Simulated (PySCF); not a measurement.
Gas-phase reaction: H2 + 6 BF2OH ⇌ 4 BF3.H2O + B2O + O

Energies from PySCF, thermal terms from the rigid-rotor harmonic-oscillator model, ideal gas at 1 bar. † marks an energy on the PBE0/def2-TZVP geometry and frequencies. MP2 and CCSD(T) freeze the core. Open shells (unrestricted): O (multiplicity 3); the rest are closed-shell singlets. Spin-orbit splitting is ignored; it lowers the true energy and changes the entropy of O. B3LYP is the form with VWN-RPA correlation. Adducts (BF3.H2O) have no counterpoise correction, and HF, PBE, BLYP, B3LYP and PBE0 lack dispersion. BF2OH, BF3.H2O: computed as isolated molecules; such fragments, hydroxides, amides, oligomers or adducts are transient or little studied in the gas. MP2 isn't extrapolated to the basis-set limit. CCSD(T) isn't extrapolated to the basis-set limit. Strong static correlation: B2O.

| level | ΔH°(298 K), kJ |
|---|---|
| B3LYP/def2-TZVP† | 1412 |
| BLYP/def2-TZVP† | 1432 |
| CCSD(T)/def2-SVP† | 1302 |
| CCSD(T)/def2-TZVPP† | (withheld) |
| M06-2X/def2-TZVP† | 1382 |
| MP2/def2-SVP† | (withheld) |
| MP2/def2-TZVPP† | 1407 |
| PBE0/def2-QZVP† | (withheld) |
| PBE0/def2-SVP† | 1378 |
| r2SCAN/def2-TZVP† | 1410 |
| ωB97M-V/def2-TZVP† | (withheld) |

Question: What belongs in the gaps?

Answer: 
- CCSD(T)/def2-TZVPP†, ΔH°(298 K), kJ: 1320
- MP2/def2-SVP†, ΔH°(298 K), kJ: 1387
- PBE0/def2-QZVP†, ΔH°(298 K), kJ: 1400
- ωB97M-V/def2-TZVP†, ΔH°(298 K), kJ: 1354
